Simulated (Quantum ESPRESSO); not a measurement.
A self-consistent single point of InP (R3m, 2 atoms in the cell) with Quantum ESPRESSO.

Method of the run: LDA (PW92), PseudoDojo standard norm-conserving (LDA) pseudopotentials (plane waves; Quantum ESPRESSO).

```xyz
2
Lattice="2.0691 -1.1946 3.3789 0.0000 2.3892 3.3789 -2.0691 -1.1946 3.3789" Properties=species:S:1:pos:R:3 pbc="T T T"
In     0.0000     0.0000     0.0500
P      0.0000     0.0000     2.5342
```

Reference input (self-consistent single point, DFT, LDA (PW92), plane waves, PseudoDojo standard norm-conserving (LDA) pseudopotentials): ecutwfc = 70 Ry; occupations = smearing; smearing = fd; degauss = 0.00147 Ry; potentials = {In: In.upf, P: P.upf}; K_POINTS = automatic 7 7 7 0 0 0; conv_thr = 1e-11 Ry. This run's input differs from it in these lines:

```diff
@@ -30,3 +30,3 @@
 K_POINTS {automatic}
-7 7 7  0 0 0
+11 11 11  0 0 0
```

The program printed (abridged):

```
     Self-consistent Calculation

     iteration #  1     ecut=    70.00 Ry     beta= 0.70

---- Real-time Memory Report at c_bands before calling an iterative solver
           151 MiB given to the printing process from OS
           122 MiB allocation reported by mallinfo(arena+hblkhd)
------------------

     Threshold (ethr) on eigenvalues was too large:
     Diagonalizing with lowered threshold

---- Real-time Memory Report at c_bands before calling an iterative solver
           155 MiB given to the printing process from OS
           124 MiB allocation reported by mallinfo(arena+hblkhd)
------------------

   [... lines left out ...]

---- Real-time Memory Report at c_bands before calling an iterative solver
           163 MiB given to the printing process from OS
           136 MiB allocation reported by mallinfo(arena+hblkhd)
------------------

     total energy              =    -146.43774713 Ry
     estimated scf accuracy    <          1.6E-11 Ry

     iteration # 10     ecut=    70.00 Ry     beta= 0.70

---- Real-time Memory Report at c_bands before calling an iterative solver
           165 MiB given to the printing process from OS
           137 MiB allocation reported by mallinfo(arena+hblkhd)
------------------
     End of self-consistent calculation

     the Fermi energy is     7.2292 ev

!    total energy              =    -146.43774713 Ry
     estimated scf accuracy    <          4.4E-12 Ry
     smearing contrib. (-TS)   =      -0.00000000 Ry
     internal energy E=F+TS    =    -146.43774713 Ry

     convergence has been achieved in  10 iterations

     Forces acting on atoms (cartesian axes, Ry/au):

     atom    1 type  1   force =     0.00000000    0.00000000   -0.01692917
     atom    2 type  2   force =     0.00000000    0.00000000    0.01692917

     Total force =     0.023941     Total SCF correction =     0.000002

          total   stress  (Ry/bohr**3)                   (kbar)     P=       -9.78
  -0.00011892  -0.00000000   0.00000000          -17.49       -0.00        0.00
  -0.00000000  -0.00011892  -0.00000000           -0.00      -17.49       -0.00
  -0.00000000  -0.00000000   0.00003848           -0.00       -0.00        5.66

   JOB DONE.
```

The run converged in 10 iterations. Against the reference run the free energy falls by 3.0 meV/atom, the pressure hardly changes (-0.99 to -0.98 GPa), the largest force hardly changes (0.436 to 0.435 eV/Å) and the gap on the mesh moves little (0.455 to 0.456 eV).

The starting cell has typed, rounded lattice constants, without a prior relaxation at this level. Its lattice was rescaled by up to half a per cent. One atom was moved a little off its site on purpose.

Cost on one core of a shared machine: roughly 3 min.
